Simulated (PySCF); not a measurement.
Gas-phase reaction: SbCl3 + Cl2 ⇌ SbCl5

Computed with PySCF (xtb for GFN2) and rigid-rotor harmonic-oscillator thermochemistry at 1 bar. † marks an energy on the PBE0/def2-TZVP geometry and frequencies; other levels use their own. All species are closed-shell singlets. B3LYP is the form with VWN-RPA correlation. Sb: scalar-relativistic def2 core potential, no spin-orbit coupling.

B3LYP/def2-TZVP† gives ΔH°(298 K) = -36 kJ.

Problem. What do PBE0/def2-SVP†, r2SCAN/def2-TZVP†, GFN2-xTB give?

Solution. PBE0/def2-SVP†: -85 kJ; r2SCAN/def2-TZVP†: -87 kJ; GFN2-xTB: -46 kJ. For scale, ΔH°(298 K) is -36 kJ at this level, -79 kJ at ωB97M-V/def2-TZVP†, and runs from -114 to -19 kJ over the 17 levels computed.
